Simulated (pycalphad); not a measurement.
Computed with pycalphad from the COST 507 light-alloy database (1999), at 1 atm. No gas phase is included, though pure Mg would boil below 1650 K. These are 1990s assessments: newer ones move some temperatures and phases. Kinetics are ignored, which matters at the lower temperatures.

Molar enthalpy of Al-5.61Mg-7.28Mn (at.%) in equilibrium (SER reference):

```
T (K)  H (kJ/mol)                      phases
-----  ----------  --------------------------
1650        47.80                      liquid
1550        44.49                      liquid
1450        41.19                      liquid
1350        37.90                      liquid
1250        34.62                      liquid
1200        32.99                      liquid
1150        31.36                      liquid
1050        23.36              liquid + AL4MN
950         18.44              liquid + AL4MN
850          8.87        AL6MN + fcc + liquid
750          3.81                 AL6MN + fcc
700          2.31                 AL6MN + fcc
650          0.84                 AL6MN + fcc
550         -2.30     AL6MN + fcc + ALMG_BETA
450         -5.19     AL6MN + fcc + ALMG_BETA
350         -8.00  AL12MN + ALMG_BETA + AL6MN
```

Cooling from 1150 K to 750 K, across the freezing range, releases 27.6 kJ/mol, or 954 J/g. The slope is 33 J/(mol K) in the liquid and 30 J/(mol K) just below the solidus, where it includes any heat of precipitation. Liquidus 1132 K, solidus 775 K. Changes were sought between steps of 50 K, so a narrower field can be missed.

Database names, with the compositions (at.%) that they take in these runs: AL4MN: Al 80 Mn 20; AL6MN: Al 86 Mn 14; ALMG_BETA: Al 61 Mg 39; AL12MN: Al 92 Mn 8.
